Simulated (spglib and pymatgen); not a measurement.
An unreduced description of a crystal follows.

```
CELL_PARAMETERS angstrom
     -0.81473     1.60833    -4.23827
     -8.20939    -5.97985    -0.69112
     -3.18338     0.16628     5.68027
ATOMIC_POSITIONS crystal
  Mn 0.44714 0.74085 0.88984
  Mn 0.77832 0.40967 0.22102
  Mn 0.27832 0.90967 0.22102
  Mn 0.94714 0.24085 0.88984
  O  0.77609 0.41190 0.52735
  O  0.11273 0.07526 0.25648
  O  0.44937 0.73862 0.58351
  O  0.89321 0.91190 0.52735
  O  0.21063 0.57526 0.85438
  O  0.65897 0.91190 0.91023
  O  0.01483 0.57526 0.25648
  O  0.56649 0.23862 0.20063
  O  0.44937 0.73862 0.20063
  O  0.11273 0.07526 0.85438
  O  0.33225 0.23862 0.58351
  O  0.77609 0.41190 0.91023
  Te 0.61273 0.57526 0.55543
  Te 0.11273 0.07526 0.55543
```

Question: What is the symmetry of this crystal? Give space group, standard cell and sites.

Answer: Tetragonal, point group 4/mmm, Pearson symbol tP18; the primitive cell holds 18 atoms. Sites, in one of the equivalent choices of origin:

Space group P4₂/mnm (No. 136); a = 4.6058 Å, b = 4.6058 Å, c = 9.0784 Å, α = 90.00°, β = 90.00°, γ = 90.00°

```csv
atom,site,symmetry,x,y,z
Mn,4e,2.mm,0.0000,0.0000,0.3344
Te,2a,m.mm,0.0000,0.0000,0.0000
O,4f,m.2m,0.2989,0.2989,0.0000
O,8j,..m,0.3086,0.3086,0.3366
```

Structure: Materials Project mp-1210598, relaxed with DFT. By spglib and pymatgen, symprec 0.01 Å.
